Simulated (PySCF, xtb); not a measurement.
BrGeH3Zn, SMILES [GeH3][Zn][Br].

Harmonic wavenumbers (cm⁻¹) from xtb 6.7.1 with GFN2-xTB at its own minimum, in rising order: 27, 27, 151, 279, 373, 373, 821, 889, 889, 1994, 2067, 2067.

What does PBE0-D3(BJ)/def2-SVP run with PySCF 2.14.0 give at its own minimum? (An estimate is asked for; the answer gives what the named calculation found.)

68, 68, 188, 355, 417, 417, 787, 887, 887, 2140, 2148, 2148. Paired by order, the mean absolute difference is 53 cm⁻¹ and the zero-point energies are 14.2 and 15.0 kcal/mol.
